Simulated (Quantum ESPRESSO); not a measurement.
Cs(BH)$_{6}$, space group Fm-3 (No. 202):

```
CsB6H6
1.0
    0.00000     5.59969     5.59969
    5.59969     0.00000     5.59969
    5.59969     5.59969     0.00000
Cs B H
2 12 12
Direct
  0.25000   0.25000   0.25000
  0.75000   0.75000   0.75000
  0.20750   0.79250   0.04928
  0.79250   0.20750   0.95072
  0.95072   0.04928   0.79250
  0.04928   0.95072   0.20750
  0.04928   0.20750   0.79250
  0.95072   0.79250   0.20750
  0.79250   0.95072   0.04928
  0.20750   0.04928   0.95072
  0.79250   0.04928   0.20750
  0.20750   0.95072   0.79250
  0.04928   0.79250   0.95072
  0.95072   0.20750   0.04928
  0.08574   0.91426   0.35440
  0.91426   0.08574   0.64560
  0.64560   0.35440   0.91426
  0.35440   0.64560   0.08574
  0.35440   0.08574   0.91426
  0.64560   0.91426   0.08574
  0.91426   0.64560   0.35440
  0.08574   0.35440   0.64560
  0.91426   0.35440   0.08574
  0.08574   0.64560   0.91426
  0.35440   0.91426   0.64560
  0.64560   0.08574   0.35440
```
Geometry: a computed entry of the Materials Project; it was not checked against measured cells. It is Cs(BH)6 in Fm-3; whether this form has been observed was not checked. Stability against distortions was not tested.

| site | Wyckoff letter | site symmetry |
|---|---|---|
| Cs | c | 23 |
| B | h | m |
| H | h | m |

Cores are frozen. Against all-electron runs on small test molecules, this scheme's |Vzz| missed by +19 % on B, −3 to +1 % on H.

Problem. Where does symmetry force the field gradient to vanish or to be axial, and what does PBE PAW (JTH datasets; density from pw.x of a modified build of Quantum ESPRESSO, gradients reconstructed from it by a script) give?

Solution. 
```
site            by symmetry  Vzz (a.u.)   η_Q
----  ---------------------  ----------  ----
Cs    vanishes (cubic site)           0     –
B                 η is free      -0.094  0.04
H                 η is free       0.200  0.04
```
